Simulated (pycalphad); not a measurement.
Source of the numbers: pycalphad with the COST 507 light-alloy database (1999); pressure 1 atm. The database dates from 1999; later assessments differ in places, in temperatures and in the compounds included. Amounts are mole fractions of atoms.

**Question.** Give the equilibrium state of Mg-91Li (at.%) at 510 K.

**Answer.** LIQUID, fraction 0.950, with 91.4 Li at.%; BCC_A2, fraction 0.050, with 83.0 Li at.%.

BCC_A2 is bcc.
